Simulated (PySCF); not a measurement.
Gas-phase reaction: I2 + H2O2 → 2 HOI

Energies from PySCF (xtb for GFN2), thermal terms from the rigid-rotor harmonic-oscillator model, ideal gas at 1 bar. S°(298 K) at PBE0/def2-TZVP differs from the NASA 1993 table for H2O2 (-8 J/mol/K); whether the harmonic model or the table's entry is off was not settled. † marks an energy on the PBE0/def2-TZVP geometry and frequencies; other levels use their own. MP2 and CCSD(T) freeze the core. All species are closed-shell singlets. I: scalar-relativistic def2 core potential, no spin-orbit coupling. No R ln 2 is added for the mirror-image form of H2O2. MP2 isn't extrapolated to the basis-set limit; its ΔH°(298 K) is -16.4 kJ in def2-SVP and -53.2 kJ in def2-TZVPP. CCSD(T) isn't extrapolated to the basis-set limit; its ΔH°(298 K) is -8.2 kJ in def2-SVP and -49.2 kJ in def2-TZVPP. The harmonic model lacks anharmonicity and excited electronic states, which grow with temperature; levels with a mode under 35 cm⁻¹ are left out. Internal rotation in H2O2 is treated as a harmonic vibration of one conformer, which makes the entropy rough. Warning, point group unlike the PBE0 one: H2O2 (GFN2-xTB).

ΔH° and ΔS° at 298 K: BLYP/def2-TZVP† -51 kJ, 22 J/K; CCSD(T)/def2-SVP† -8 kJ, 22 J/K; GFN2-xTB 16 kJ, 21 J/K; HF/def2-TZVP† -30 kJ, 22 J/K; MP2/def2-TZVPP† -53 kJ, 22 J/K; LDA/def2-TZVP† -41 kJ, 22 J/K.

Task: With the heat capacities included, give log10 K (1 bar) at 500, 1200, 1400, 1800, 2500 K from BLYP/def2-TZVP†, CCSD(T)/def2-SVP†, GFN2-xTB, HF/def2-TZVP†, MP2/def2-TZVPP†, LDA/def2-TZVP†.

Result: 
```json
[
 {"T (K)": "500", "BLYP/def2-TZVP†": "6.5", "CCSD(T)/def2-SVP†": "2.0", "GFN2-xTB": "-0.6", "HF/def2-TZVP†": "4.3", "MP2/def2-TZVPP†": "6.7", "LDA/def2-TZVP†": "5.4"},
 {"T (K)": "1200", "BLYP/def2-TZVP†": "3.4", "CCSD(T)/def2-SVP†": "1.5", "GFN2-xTB": "0.4", "HF/def2-TZVP†": "2.5", "MP2/def2-TZVPP†": "3.5", "LDA/def2-TZVP†": "2.9"},
 {"T (K)": "1400", "BLYP/def2-TZVP†": "3.1", "CCSD(T)/def2-SVP†": "1.4", "GFN2-xTB": "0.4", "HF/def2-TZVP†": "2.3", "MP2/def2-TZVPP†": "3.1", "LDA/def2-TZVP†": "2.6"},
 {"T (K)": "1800", "BLYP/def2-TZVP†": "2.6", "CCSD(T)/def2-SVP†": "1.4", "GFN2-xTB": "0.6", "HF/def2-TZVP†": "2.0", "MP2/def2-TZVPP†": "2.7", "LDA/def2-TZVP†": "2.3"},
 {"T (K)": "2500", "BLYP/def2-TZVP†": "2.2", "CCSD(T)/def2-SVP†": "1.3", "GFN2-xTB": "0.7", "HF/def2-TZVP†": "1.7", "MP2/def2-TZVPP†": "2.2", "LDA/def2-TZVP†": "1.9"}
]
```
